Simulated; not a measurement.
# Mg on Rh(111): change of the work function

Aim: the work function of Rh(111) at several coverages of Mg (fcc site), and the dipole that each adsorbate carries.

Program: an electronic-structure code. Level of theory: plane-wave DFT, PBE, built-in PAW. Results are calculated unless marked as measured.

This is a report of a sequence of runs, with most program output left out.

### 1. The structure

The cell holds 4 atoms: 4 Rh. Cell: a = 2.687 Å, b = 2.687 Å, c = 24.582 Å, α = 90.0°, β = 90.0°, γ = 60.0°. Vacuum lies along c.

### 2. The clean slab

The bare slab comes first, as the zero from which every change is counted. The two lowest layers are held at bulk places and the upper ones relax. The dipole correction removes the false field that a one-sided slab makes across the periodic vacuum, so each face gets a flat vacuum level of its own.

Contents of input.yaml:

```yaml
crystal:
  lattice:
    - [2.6870057685, 0.0, 0.0]
    - [1.3435028843, 2.3270152556, 0.0]
    - [0.0, 0.0, 24.5817930688]
  atoms:
    - { symbol: Rh, position: [0.0, 0.0, 0.3661246344] }
    - { symbol: Rh, position: [0.3333333333, 0.3333333333, 0.4553748781] }
    - { symbol: Rh, position: [0.6666666667, 0.6666666667, 0.5446251219] }
    - { symbol: Rh, position: [0.0, 0.0, 0.6338753656] }
kpoints:
  mp_grid: { grid: [12, 12, 1] }
hamiltonian:
  xc: pbe
scf:
  occupations: { method: fermi_dirac, width: 0.1 }
  convergence: { dr2_threshold: 1.0e-08 }
efield:
  axis: 3
  dipole_correction: true
  ramp_position: 0.97
  ramp_width: 0.06
relax:
  f_tol: 0.02
  max_steps: 60
  constraints: [{ sites: [0, 1] }]
output:
  write_potential: true
  write_density: true
  volumetric_format: npy
```

Run with:

```
$ dft run input.yaml --threads 4 --pin off --max-ram 16384MiB --backend cpu --events-out ev --progress --plain --runs-dir out
```

Wall time 11 s (4 threads of Arm Neoverse V1, shared host); peak memory 0.46 GiB.

Step by step:

```
step  energy less that of the first step (eV)  largest force component (eV/Å)
   1                                   0.0000                          0.0350
   2                                  -0.0001                          0.0224
   3                                  -0.0001                          0.0004
```

Forces are held to the 6 operations that the run works with; a distortion that breaks them can't arise in this run.

The relaxed structure:

```xyz
4
Lattice="2.6870 0.0000 0.0000 1.3435 2.3270 0.0000 0.0000 0.0000 24.5818" Properties=species:S:1:pos:R:3
Rh    0.0000    0.0000    9.0000
Rh    1.3435    0.7757   11.1939
Rh    2.6870    1.5513   13.3841
Rh    0.0000    0.0000   15.5738
```

This step gave:

- energy at zero smearing: -25609.9437 eV
- work function, upper face: 5.167 eV
- dipole along the normal: 6.10e-5 e·Å

Running mean over 2.194 Å of the planar mean; the ramp of the sawtooth is left out. Table of electron's electrostatic potential energy less the Fermi level by z:

```
z (Å)  electron's electrostatic potential energy less the Fermi level (eV)
    4                                                                 5.17
    5                                                                 5.16
    6                                                                 5.10
    7                                                                 4.16
    8                                                                -5.57
    9                                                                -12.7
   10                                                                -13.1
   11                                                                -13.2
   12                                                                -13.3
   13                                                                -13.3
   14                                                                -13.2
   15                                                                -13.0
   16                                                                -11.5
   17                                                                0.143
   18                                                                 4.85
   19                                                                 5.14
   20                                                                 5.17
   21                                                                 5.17
```

The relaxation took 3 steps and lowered the energy by 1.3e-4 eV; the largest force on the free atoms ends at 4.0e-4 eV/Å.

The work function of the upper face is 5.17 eV.

### 3. The covered slab, k-mesh 4×4×1, coverage 0.111 ML

System of this step: Mg/Rh(111). The cell holds 37 atoms: 36 Rh and 1 Mg. Its edges and angles: a = 8.061 Å, b = 8.061 Å, c = 27.042 Å, α = 90.0°, β = 90.0°, γ = 60.0°. Vacuum lies along c.

The clean slab as it ended is repeated in the plane and the adsorbate is set on one face; the cell's size fixes the coverage, and the k-mesh shrinks with it to keep the sampling density about even. Adsorbate and upper layers relax, since the dipole depends on the height.

Contents of input.yaml:

```yaml
crystal:
  lattice:
    - [8.0610173054, -1.0e-10, 0.0]
    - [4.0305086528, 6.9810457668, 0.0]
    - [0.0, 0.0, 27.0415980123]
  atoms:
    - { symbol: Rh, position: [0.0, 0.0, 0.3328205676] }
    - { symbol: Rh, position: [0.1111111111, 0.1111111111, 0.4139522752] }
    - { symbol: Rh, position: [0.2222222222, 0.2222222222, 0.4949444203] }
    - { symbol: Rh, position: [0.0, 0.0, 0.5759204935] }
    - { symbol: Rh, position: [0.0, 0.3333333333, 0.3328205676] }
    - { symbol: Rh, position: [0.1111111111, 0.4444444444, 0.4139522752] }
    - { symbol: Rh, position: [0.2222222222, 0.5555555556, 0.4949444203] }
    - { symbol: Rh, position: [0.0, 0.3333333333, 0.5759204935] }
    - { symbol: Rh, position: [0.0, 0.6666666667, 0.3328205676] }
    - { symbol: Rh, position: [0.1111111111, 0.7777777778, 0.4139522752] }
    - { symbol: Rh, position: [0.2222222222, 0.8888888889, 0.4949444203] }
    - { symbol: Rh, position: [0.0, 0.6666666667, 0.5759204935] }
    - { symbol: Rh, position: [0.3333333333, 0.0, 0.3328205676] }
    - { symbol: Rh, position: [0.4444444444, 0.1111111111, 0.4139522752] }
    - { symbol: Rh, position: [0.5555555556, 0.2222222222, 0.4949444203] }
    - { symbol: Rh, position: [0.3333333333, 0.0, 0.5759204935] }
    - { symbol: Rh, position: [0.3333333333, 0.3333333333, 0.3328205676] }
    - { symbol: Rh, position: [0.4444444444, 0.4444444444, 0.4139522752] }
    - { symbol: Rh, position: [0.5555555556, 0.5555555556, 0.4949444203] }
    - { symbol: Rh, position: [0.3333333333, 0.3333333333, 0.5759204935] }
    - { symbol: Rh, position: [0.3333333333, 0.6666666667, 0.3328205676] }
    - { symbol: Rh, position: [0.4444444444, 0.7777777778, 0.4139522752] }
    - { symbol: Rh, position: [0.5555555556, 0.8888888889, 0.4949444203] }
    - { symbol: Rh, position: [0.3333333333, 0.6666666667, 0.5759204935] }
    - { symbol: Rh, position: [0.6666666667, 0.0, 0.3328205676] }
    - { symbol: Rh, position: [0.7777777778, 0.1111111111, 0.4139522752] }
    - { symbol: Rh, position: [0.8888888889, 0.2222222222, 0.4949444203] }
    - { symbol: Rh, position: [0.6666666667, 0.0, 0.5759204935] }
    - { symbol: Rh, position: [0.6666666667, 0.3333333333, 0.3328205676] }
    - { symbol: Rh, position: [0.7777777778, 0.4444444444, 0.4139522752] }
    - { symbol: Rh, position: [0.8888888889, 0.5555555556, 0.4949444203] }
    - { symbol: Rh, position: [0.6666666667, 0.3333333333, 0.5759204935] }
    - { symbol: Rh, position: [0.6666666667, 0.6666666667, 0.3328205676] }
    - { symbol: Rh, position: [0.7777777778, 0.7777777778, 0.4139522752] }
    - { symbol: Rh, position: [0.8888888889, 0.8888888889, 0.4949444203] }
    - { symbol: Rh, position: [0.6666666667, 0.6666666667, 0.5759204935] }
    - { symbol: Mg, position: [0.1111111111, 0.1111111111, 0.6671794324] }
kpoints:
  mp_grid: { grid: [4, 4, 1] }
hamiltonian:
  xc: pbe
scf:
  occupations: { method: fermi_dirac, width: 0.1 }
  convergence: { dr2_threshold: 1.0e-08 }
efield:
  axis: 3
  dipole_correction: true
  ramp_position: 0.97
  ramp_width: 0.06
relax:
  f_tol: 0.02
  max_steps: 60
  constraints:
    - { sites: [0, 1, 4, 5, 8, 9, 12, 13, 16, 17, 20, 21, 24, 25, 28, 29, 32, 33] }
output:
  write_potential: true
  write_density: true
  volumetric_format: npy
```

The job ended after 11 min (4 threads; peak memory 9.5 GiB; 32 min of CPU time).

The steps of the relaxation:

```
step  energy less that of the first step (eV)  largest force component (eV/Å)
   1                                   0.0000                          1.3583
   2                                  -0.2539                          0.8629
   3                                  -0.3306                          0.2648
   4                                  -0.3394                          0.0256
   5                                  -0.3399                          0.0032
```

The run keeps the 6 symmetry operations that it works with, so distortions that break them were not tested.

The atoms that moved most (Å):

```
atom      dx      dy      dz  length
Mg37   0.000   0.000  -0.382   0.382
 Rh4  -0.033  -0.019   0.019   0.043
Rh16   0.033  -0.019   0.019   0.043
 Rh8   0.000   0.038   0.019   0.043
Rh20   0.000   0.000   0.018   0.018
Rh32   0.000   0.000   0.018   0.018
Rh24   0.000   0.000   0.018   0.018
Rh27   0.003  -0.002   0.009   0.009
```

The relaxed structure:

```
Rh Mg
1.0
     8.06102    0.00000    0.00000
     4.03051    6.98105    0.00000
     0.00000    0.00000   27.04160
Rh Mg
36 1
Direct
  0.00000 0.00000 0.33282
  0.11111 0.11111 0.41395
  0.22199 0.22199 0.49527
  0.99726 0.99726 0.57664
  0.00000 0.33333 0.33282
  0.11111 0.44444 0.41395
  0.22263 0.55535 0.49526
  0.99726 0.33880 0.57664
  0.00000 0.66667 0.33282
  0.11111 0.77778 0.41395
  0.22199 0.88935 0.49527
  0.00021 0.66656 0.57590
  0.33333 0.00000 0.33282
  0.44444 0.11111 0.41395
  0.55535 0.22263 0.49526
  0.33880 0.99726 0.57664
  0.33333 0.33333 0.33282
  0.44444 0.44444 0.41395
  0.55535 0.55535 0.49526
  0.33333 0.33333 0.57660
  0.33333 0.66667 0.33282
  0.44444 0.77778 0.41395
  0.55570 0.88882 0.49486
  0.33333 0.66668 0.57660
  0.66667 0.00000 0.33282
  0.77778 0.11111 0.41395
  0.88935 0.22199 0.49527
  0.66656 0.00021 0.57590
  0.66667 0.33333 0.33282
  0.77778 0.44444 0.41395
  0.88882 0.55570 0.49486
  0.66668 0.33333 0.57660
  0.66667 0.66667 0.33282
  0.77778 0.77778 0.41395
  0.88882 0.88882 0.49486
  0.66656 0.66656 0.57590
  0.11111 0.11111 0.65305
```

This step gave:

| Item | Value |
| --- | --- |
| energy at zero smearing | -232414.0952 eV |
| work function, upper face | 3.630 eV |
| work function, lower face | 5.171 eV |
| dipole along the normal | 0.4793 e·Å |
| step between the vacuum levels | -1.541 eV |

Running mean over 2.194 Å of the planar mean; the ramp of the sawtooth is left out. Table of electron's electrostatic potential energy less the Fermi level by z:

z (Å), electron's electrostatic potential energy less the Fermi level (eV) and a bar from the least value:
```
        4        5.2 ##############################
        5        5.2 ##############################
        6        5.1 ##############################
        7        4.2 ############################
        8       -5.6 #############
        9      -12.7 #
       10      -13.1 
       11      -13.2 
       12      -13.2 
       13      -13.2 
       14      -13.1 
       15      -13.0 
       16      -11.7 ##
       17       -1.3 ###################
       18        2.7 ##########################
       19        3.3 ###########################
       20        3.6 ###########################
       21        3.6 ###########################
       22        3.6 ###########################
       23        3.6 ###########################
```

The relaxation took 5 steps and lowered the energy by 0.34 eV; the largest force on the free atoms ends at 0.0032 eV/Å.

The covered face has 3.63 eV, -1.54 eV against the clean one; the bare back face has moved by +0.00 eV, a measure of how thin the slab is.

(Continued in part 2 of 3.)

[Logs are printed without paths, hosts, clocks, repeated set-up lines and the standing remarks that a program may print on its own settings, such as how far it seeks lower states.]

[Hosts, paths, dates, database ids (printed as entryN), source tags and the programs' standing remarks are cut or masked in the printed files.]

[Maps of the electrostatic potential energy from the program leave out the sawtooth potential of an applied field or a dipole correction, so their vacuum need not be flat; planar profiles and work functions include it.]
